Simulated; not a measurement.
# 2H-HfBr2 monolayer in a perpendicular field, part 2 of 2

What dipole does a perpendicular field induce in the 2H-HfBr2 monolayer, and does the gap follow? A positive field points along +c.

Plane-wave DFT, PBE-D3(BJ), built-in PAW (set soft_1); PAW set soft_1.

So far. Step 2 (Relaxing the slab): The lattice constant a goes from 3.798 to 3.462 Å.

## Step 3: Atoms held, field 0

A sawtooth potential applies the field, turning back in the middle of the vacuum. With the dipole correction the typed value is the field outside the slab. The induced dipole is small, so the SCF threshold is tight.

The cell differs from the one that the last finished run ended in (c 38.442 → 21.708 Å).

input.yaml reads:

```yaml
crystal:
  lattice:
    - [3.4622092743, 0.0, 0.0]
    - [-1.7311046372, 2.9983611848, 0.0]
    - [0.0, 0.0, 21.7076351171]
  atoms:
    - { symbol: Br, position: [0.3333333333, 0.6666666667, 0.4146006671] }
    - { symbol: Hf, position: [0.0, 0.0, 0.5] }
    - { symbol: Br, position: [0.3333333333, 0.6666666667, 0.5853993329] }
kpoints:
  mp_grid: { grid: [12, 12, 1] }
  band_path:
    path: [[0, 0, 0], [0.5, 0, 0], [0.33333333, 0.33333333, 0], [0, 0, 0]]
    npoints: 16
hamiltonian:
  xc: pbe
  dispersion: d3bj
  pseudopotentials: { kind: paw, paw: { folder: soft_1 } }
scf:
  occupations: { method: fermi_dirac, width: 0.02585 }
  convergence: { dr2_threshold: 1.0e-10 }
efield:
  axis: 3
  dipole_correction: true
  ramp_position: 0.97
  ramp_width: 0.06
  amplitude: 0
output:
  dos: { projected: true, e_range: [-6, 5] }
  write_potential: true
  write_density: true
  volumetric_format: npy
  elf: true
```

The run is started by

```sh
> dft run input.yaml --threads 2 --pin off --max-ram 3072MiB --backend cpu --events-out ev --progress --plain --runs-dir out
```

Numbers of over 12 decimals in the logs are rounded to 6 here.

The log of the run:

```text
[...]
Crystal: 3 atoms, lattice volume = 225.346 Å³
Basis set: ecut = 420 eV, 4387 PW (Γ)
Bands: 24, of which v1, the nominal top of the filled ones, is band 20 counted from 1 (19 counted from 0)
Symmetry: 6 space group operations
k-points: 19 of 144 (time reversal used)
[...]
SCF iter   1: F=—  HF=-21293.027102 eV  |F-HF|=—  |Δ(HF+E_count)|=         —  Δρ=1.47e-2  dr2=1.28e0  ethr=3.10e-3  p=0.000 e·Å  D=2.63e-14 V/Å  ΔV_dip=-0.00 eV  dr2_dipole=2.99e-9  V_vac-E_F(+/−)=4.51/4.51 eV  ⟨swp⟩=8.9  Hψ=2310  notcnv=0
efield: sawtooth ramp at fractional position 0.9700 (set: `efield.ramp_position`, or a place that a band, a saddle search or an elastic batch's reference lends), width 0.0600; the density the first Hamiltonian is built on has a dipole p = 0.000 e·Å; the dipole correction subtracts the counter field D = 2.63e-14 V/Å, which shifts the + side's vacuum level by -0.00 eV against the − side's; the planar-averaged density in the ramp window peaks in size at 3.6e-6 e/Å³
[...]
SCF iter   2: F=—  HF=-21292.963456 eV  |F-HF|=—  |Δ(HF+E_count)|=   6.36e-2  Δρ=1.10e-2  dr2=1.18e0  ethr=3.10e-3  p=0.000 e·Å  D=3.46e-5 V/Å  ΔV_dip=-0.00 eV  dr2_dipole=4.30e-8  V_vac-E_F(+/−)=1.97/1.97 eV  ⟨swp⟩=3.0  Hψ=870  notcnv=0
[...]
SCF iter  12: F=-21292.732877 eV  HF=-21292.732877 eV  |F-HF|=2.55e-11  |Δ(HF+E_count)|=  1.09e-10  Δρ=9.96e-8  dr2=3.12e-11  ethr=1.00e-12  p=-0.000 e·Å  D=-2.85e-7 V/Å  ΔV_dip=0.00 eV  dr2_dipole=3.17e-12  V_vac-E_F(+/−)=2.99/2.99 eV  ⟨swp⟩=3.8  Hψ=1466  notcnv=0
SCF 1 converged in 12 iterations: F = -21292.732877 eV  dr2 = 3.12e-11
[...]
NSCF: frozen V_eff on 49 k-points
efield: sawtooth ramp at fractional position 0.9700 (kept from the solve that this one continues, or follows in the run), width 0.0600; the density the first Hamiltonian is built on has a dipole p = -0.000 e·Å; the dipole correction subtracts the counter field D = -2.85e-7 V/Å, which shifts the + side's vacuum level by +0.00 eV against the − side's; the planar-averaged density in the ramp window peaks in size at 3.6e-6 e/Å³
WARN: The output density's exchange-correlation potential varies sharply where the density is thin. Do not read a vacuum level from v_tot or v_xc, or from such a field of the output density. On a cell that repeats whose density bears no net charge and no dipole along the vacuum's axis use v_es (v_loc + v_h of the components); under efield.dipole_correction with no amplitude use v_es + v_field, which holds any externa [...]
SCF converged after 12 iterations
Free energy (F): -21292.732877 eV
[...]
Internal energy: -21292.732877 eV  (E = F + TS)
E sigma→0 (E₀):  -21292.732877 eV
Fermi energy:    1.643239 eV
Dipole field:    D = 0.000002 V/Å  (p = 0.000002 e·Å, saw-weighted, corrected)
Work function:   Φ+ = 2.9934 eV   Φ− = 2.9934 eV
Levels:          The Fermi level and band energies are counted from a zero that moves with the ramp; work functions are not
[...]
--- Band table (eV; the first three rows and the last of 19) ---
  k-point 0: bands = [... 16 lower, -2.5319, -2.2557, -2.2557, 0.3183, 2.5691, 2.5691, 2.8695, 3.3679]
  k-point 1: bands = [... 16 lower, -2.5432, -2.5251, -2.3632, 0.3594, 2.3907, 2.6443, 3.2419, 3.2623]
  k-point 2: bands = [... 16 lower, -3.1485, -2.6322, -2.5821, 0.3957, 2.1564, 2.8967, 3.1674, 3.7607]
  k-point 18: bands = [... 16 lower, -4.5509, -4.4967, -3.8057, 1.2424, 3.2741, 3.6158, 3.9445, 5.1225]
```

The job ended after 12 s (2 threads of Arm Neoverse V1, shared host; peak memory 0.47 GiB; 23 s of CPU time).

In the SCF lines HF is the Harris–Foulkes energy and dr2 the Hartree energy of the density residual, in eV; the loop may stop once dr2 is under the threshold and the program's other checks hold. Hψ counts applications of the Hamiltonian.

This step gave:

* dipole along the normal: 2.46e-6 e·Å
* gap along the path: 0.8097 eV
* smallest direct gap along the path: 1.633 eV
* ionisation energy, upper face: 3.394 eV
* electron affinity, upper face: 2.585 eV
* gap, the smaller of path and mesh: 0.8097 eV

Running mean over a fixed 2.7 Å (it still follows the layers) of the planar mean; the ramp of the sawtooth is left out. Table of electron's electrostatic potential energy less the Fermi level by z:

```tsv
z (Å)	electron's electrostatic potential energy less the Fermi level (eV)
2.89	2.99
3.33	2.99
3.76	2.99
4.20	2.99
4.63	2.99
5.07	2.99
5.50	2.98
5.93	2.96
6.37	2.88
6.80	2.55
7.24	1.34
7.67	-0.898
8.10	-3.10
8.54	-4.54
8.97	-6.05
9.41	-7.95
9.84	-9.29
10.27	-9.09
10.71	-8.08
11.00	-8.08
11.43	-9.09
11.87	-9.29
12.30	-7.95
12.74	-6.05
13.17	-4.54
13.60	-3.10
14.04	-0.898
14.47	1.34
14.91	2.55
15.34	2.88
15.77	2.96
16.21	2.98
16.64	2.99
17.08	2.99
17.51	2.99
17.95	2.99
18.38	2.99
18.81	2.99
```

The density of states has structure finer than the step of the table below, so its rows give means over 0.2 eV, whole bins alone (the curve runs from -6 to 1.31 eV). Peaks (eV: height): -5.59: 5.88, -5.42: 12.1, -4.18: 5.19, -1.26: 7.06, 0.51: 3.52.

Density of states against energy, zero at the Fermi level of the run, which the smearing sets inside the gap; means over each step:

energy (eV), density of states (states/eV a cell) and a bar:
```
     -5.8        2.7 ##############
     -5.6        4.0 ####################
     -5.4        6.0 ##############################
     -5.2        3.9 ####################
     -5.0        3.1 ################
     -4.8        2.7 ##############
     -4.6        3.2 ################
     -4.4        3.1 ################
     -4.2        2.6 #############
     -4.0        0.6 ###
     -3.8        0.0 
     -3.6        0.0 
     -3.4        0.0 
     -3.2        0.0 
     -3.0        0.0 
     -2.8        0.0 
     -2.6        0.0 
     -2.4        0.0 
     -2.2        0.0 
     -2.0        0.0 
     -1.8        0.0 
     -1.6        1.8 #########
     -1.4        2.6 #############
     -1.2        2.7 ##############
     -1.0        0.8 ####
     -0.8        0.6 ###
     -0.6        0.4 ##
     -0.4        0.1 
     -0.2        0.0 
      0.0        0.0 
      0.2        0.0 
      0.4        0.7 ####
      0.6        2.0 ##########
      0.8        1.2 ######
      1.0        1.3 ######
      1.2        1.4 #######
```

Projected DOS per atom over height of the atomic layer and energy from the Fermi level. Layers: Br Hf Br from below.

Values in states/eV, 22 rows by 3 columns, each cell a mean:
```
0.11 1.03 0.11
0.12 0.93 0.12
0.13 0.89 0.13
0.00 0.00 0.00
0.00 0.00 0.00
0.01 0.26 0.01
0.03 0.56 0.03
0.20 2.57 0.20
0.11 1.63 0.11
0.00 0.03 0.00
0.00 0.00 0.00
0.00 0.00 0.00
0.00 0.00 0.00
0.00 0.00 0.00
0.00 0.00 0.00
0.07 0.02 0.07
0.85 0.25 0.85
1.45 0.29 1.45
1.26 0.28 1.26
1.70 0.42 1.70
2.28 0.55 2.28
1.17 0.35 1.17
```
Columns: height of the atomic layer (Å) from 9 to 12.7; rows upwards: energy from the Fermi level (eV) from -5.96 to 1.24.

The electronic bands at the labelled points (eV, zero at the Fermi level of the run, which the smearing sets inside the gap):

```tsv
point	band 17	band 18	band 19	band 20	band 21	band 22	band 23	band 24
Γ	-4.18	-3.90	-3.90	-1.32	0.93	0.93	1.23	1.72
halfway	-5.27	-4.60	-4.29	-1.39	0.67	1.60	1.72	2.40
M	-5.41	-5.14	-4.47	-1.70	1.83	1.87	2.73	3.36
halfway	-5.69	-5.44	-5.39	-1.10	1.95	2.07	2.76	2.78
K	-6.19	-6.14	-5.45	-0.40	1.63	1.97	2.30	3.48
halfway	-5.59	-4.78	-4.69	-1.23	0.50	1.83	2.24	2.38
Γ	-4.18	-3.90	-3.90	-1.32	0.93	0.93	1.23	1.72
```

ELF in the ca plane at fractional y = 0.667, with atoms of Br within 0.2 Å of it. It is the smooth field of the valence electrons, not physical close to the nuclei.

Ten even steps from '0' (0.00) to '9' (0.90), each cell a mean:
```
00000000000000000123321122112332100000000000
00000000000000000001110133101110000000000000
00000000000000012456642122125665420000000000
00000000000000136899986211268999863100000000
00000000000001368996688411488669985210000000
00000000000001369970068511586007996310000000
00000000000001368982278511587228986310000000
00000000000000257999997311379999975200000000
00000000000000024788874111147888742000000000
```
Columns run along c (16.0 Å, from fractional 0.09 to 0.83 of the cell), rows up along a (3.5 Å). Atoms in or near the plane, at fractional coordinates: Br at (0.41, 0.33), Br at (0.59, 0.33).

Valence density in the ca plane at fractional y = 0.667, with atoms of Br within 0.2 Å of it. It is the smooth field of the valence electrons, not physical close to the nuclei.

Ten even steps from '0' (0.0 e/Å³) to '9' (1.1 e/Å³), each cell a mean:
```
00000000000000000001111244211110000000000000
00000000000000000000111244211100000000000000
00000000000000000012221233212221000000000000
00000000000000000247753111135774200000000000
00000000000000001498995211259999410000000000
00000000000000002690186211268119620000000000
00000000000000001694595211269549510000000000
00000000000000001379974211247997310000000000
00000000000000000124432122123442100000000000
```
Columns run along c (16.0 Å, from fractional 0.09 to 0.83 of the cell), rows up along a (3.5 Å). Atoms in or near the plane, at fractional coordinates: Br at (0.41, 0.33), Br at (0.59, 0.33).

Electrostatic potential energy in the ca plane at fractional y = 0.667, with atoms of Br within 0.2 Å of it. With pseudopotentials it is smooth inside the atoms' cores, unlike the true potential.

Ten even steps from '0' (-56 eV) to '9' (5 eV), each cell a mean:
```
99999999999999999999998877889999999999999999
99999999999999999999998877889999999999999999
99999999999999999999998877889999999999999999
99999999999999999976688888887668999999999999
99999999999999999730048999973003899999999999
99999999999999999610016999961001699999999999
99999999999999999710027999972001799999999999
99999999999999999863368999986336899999999999
99999999999999999998888888888889999999999999
```
Columns run along c (16.0 Å, from fractional 0.09 to 0.83 of the cell; values clipped at the 3rd and 97th percentile), rows up along a (3.5 Å). Atoms in or near the plane, at fractional coordinates: Br at (0.41, 0.33), Br at (0.59, 0.33).

The gap is 0.81 eV, with the valence edge 3.39 eV and the conduction edge 2.58 eV under the upper vacuum level. Spin-orbit coupling, left out in this run, matters for the bands of elements this heavy.

## Step 4: Single point, field 0.1 V/Å

Changes to input.yaml since step 3:

```diff
@@ -24,7 +24,6 @@
   dipole_correction: true
-  ramp_position: 0.97
-  ramp_width: 0.06
-  amplitude: 0
+  ramp_position: 0.9493
+  ramp_width: 0.1013
+  amplitude: 0.1
 output:
-  dos: { projected: true, e_range: [-6, 5] }
   write_potential: true
@@ -32,2 +31 @@
   volumetric_format: npy
-  elf: true
```

The log of the run:

```text
[...]
Crystal: 3 atoms, lattice volume = 225.346 Å³
Basis set: ecut = 420 eV, 4387 PW (Γ)
Bands: 24, of which v1, the nominal top of the filled ones, is band 20 counted from 1 (19 counted from 0)
Symmetry: 6 space group operations
k-points: 19 of 144 (time reversal used)
[...]
--- Band table (eV; the first three rows and the last of 19) ---
  k-point 0: bands = [... 16 lower, -2.5334, -2.2553, -2.2553, 0.3176, 2.5685, 2.5685, 2.8645, 3.3673]
  k-point 1: bands = [... 16 lower, -2.5453, -2.5250, -2.3623, 0.3587, 2.3896, 2.6438, 3.2252, 3.2700]
  k-point 2: bands = [... 16 lower, -3.1487, -2.6379, -2.5775, 0.3950, 2.1550, 2.8961, 3.1651, 3.7601]
  k-point 18: bands = [... 16 lower, -4.5521, -4.4969, -3.8056, 1.2418, 3.2734, 3.6152, 3.9438, 5.1219]
[key lines of the parts left out:]
SCF converged after 13 iterations
Free energy (F): -21292.734471 eV
Fermi energy:    1.642324 eV
Dipole field:    D = 0.025591 V/Å  (p = 0.031870 e·Å, saw-weighted, corrected)
```

Run time: 12 s. Hardware: 2 threads; peak memory 0.42 GiB.

The dipole is 0.0319 e·Å, and the gap 0.809 eV.

## Step 5: Atoms held, field -0.1 V/Å

Changes to input.yaml since step 4:

```diff
@@ -26,3 +26,3 @@
   ramp_width: 0.1013
-  amplitude: 0.1
+  amplitude: -0.1
 output:
```

The log of the run:

```text
[...]
Crystal: 3 atoms, lattice volume = 225.346 Å³
Basis set: ecut = 420 eV, 4387 PW (Γ)
Bands: 24, of which v1, the nominal top of the filled ones, is band 20 counted from 1 (19 counted from 0)
Symmetry: 6 space group operations
k-points: 19 of 144 (time reversal used)
[...]
--- Band table (eV; the first three rows and the last of 19) ---
  k-point 0: bands = [... 16 lower, -2.5336, -2.2554, -2.2554, 0.3174, 2.5683, 2.5683, 2.8643, 3.3671]
  k-point 1: bands = [... 16 lower, -2.5454, -2.5252, -2.3624, 0.3585, 2.3894, 2.6436, 3.2250, 3.2698]
  k-point 2: bands = [... 16 lower, -3.1489, -2.6381, -2.5777, 0.3949, 2.1549, 2.8959, 3.1649, 3.7599]
  k-point 18: bands = [... 16 lower, -4.5523, -4.4971, -3.8058, 1.2416, 3.2732, 3.6151, 3.9436, 5.1217]
[key lines of the parts left out:]
SCF converged after 13 iterations
Free energy (F): -21292.734471 eV
Fermi energy:    1.642163 eV
Dipole field:    D = -0.025591 V/Å  (p = -0.031869 e·Å, saw-weighted, corrected)
```

The job ended after 12 s (2 threads; peak memory 0.43 GiB; 23 s of CPU time).

The dipole is -0.0319 e·Å, and the gap 0.809 eV.

## Step 6: Response, atoms held

This step: plane-wave DFT, PBE-D3(BJ), built-in PAW (set soft_1); response to a field along the normal, atoms held; PAW set soft_1.

The dipoles give the slope, and the difference of two potentials shows where the field is screened.

This step gave:

```
equivalent conductor thickness p/(ε₀AE) : 5.555 Å
distance between the outer atoms        : 3.708 Å
```

Dipole of the cell against applied field:

```tsv
applied field (V/Å)	dipole of the cell (e·Å)
-0.1000	-0.0319
0.0000	2.5e-6
0.1000	0.0319
```

Local field over the applied field, running mean. From the potentials at -0.1 and 0.1 V/Å; running mean over 2.5 Å. The local field over applied field by z:

```tsv
z (Å)	local field over applied field
4.5	0.998
5.0	0.995
5.5	0.986
6.0	0.965
6.5	0.914
7.0	0.810
7.5	0.656
8.0	0.482
8.5	0.314
9.0	0.188
9.5	0.119
10.0	0.0976
10.5	0.106
11.0	0.110
11.5	0.0996
12.0	0.104
12.5	0.153
13.0	0.255
13.5	0.410
14.0	0.585
14.5	0.750
15.0	0.878
15.5	0.949
16.0	0.980
16.5	0.992
17.0	0.997
17.5	0.999
```

Electrons, planar mean, per unit field. The induced electron density by z:

```tsv
z (Å)	induced electron density (e/Å³ per V/Å)
4.5	9.9e-6
5.0	2.5e-5
5.5	6.4e-5
6.0	1.6e-4
6.5	4.2e-4
7.0	0.00104
7.5	0.00233
8.0	0.00355
8.5	0.00198
9.0	9.0e-4
9.5	-2.0e-4
10.0	-9.1e-4
10.5	6.0e-4
11.0	-5.1e-4
11.5	2.4e-4
12.0	8.5e-4
12.5	-6.0e-4
13.0	-0.00126
13.5	-0.00327
14.0	-0.00300
14.5	-0.00148
15.0	-6.1e-4
15.5	-2.4e-4
16.0	-9.5e-5
16.5	-3.7e-5
17.0	-1.5e-5
17.5	-5.8e-6
```

The smaller of the gaps on the path and on the k-mesh, counted as 0 under 0.03 eV. The gap stays at 0.809 eV for applied field from -0.1 to 0.1 V/Å.

By hand: between -0.1 and 0.1 V/Å the dipole changes by 0.06374 e·Å, a slope of 0.3187 e·Å²/V. A perfect conductor of thickness t has p = ε₀AEt, so t = 180.95 × 0.3187 / 10.381 = 5.56 Å (e/ε₀ = 180.95 V·Å, A in Å²).

The induced dipole is that of a conductor 5.56 Å thick.

## Step 7: Results

```yaml
gap_without_field: 0.810 eV
ionisation_energy_upper_face: 3.39 eV
electron_affinity_upper_face: 2.58 eV
equivalent_conductor_thickness_atoms_held: 5.56 Å
```

In words: The induced dipole equals that of a perfect conductor 5.56 Å thick, while the outer atoms lie 3.71 Å apart; an out-of-plane ε follows only once a thickness t is chosen, by 1 − 1/ε = 5.56 Å / t. The gap stays within 0.01 eV of 0.81 eV over the fields run, up to 0.1 V/Å in size. Semilocal functionals give gaps that are too small, and excitons are not included. Spin-orbit coupling is left out, which matters for the bands of elements this heavy.

[Logs are printed without paths, hosts, clocks, repeated set-up lines and the standing remarks that a program may print on its own settings, such as how far it seeks lower states.]

[Hosts, paths, dates, database ids (printed as entryN), source tags and the programs' standing remarks are cut or masked in the printed files.]

[Maps of the electrostatic potential energy from the program leave out the sawtooth potential of an applied field or a dipole correction, so their vacuum need not be flat; planar profiles and work functions include it.]

[The density of states shown here was stored with 400 of the rows of the run's finer table, so its peaks can read low, often by over a quarter, or be missed, and its means over a window can be off by a tenth or more.]
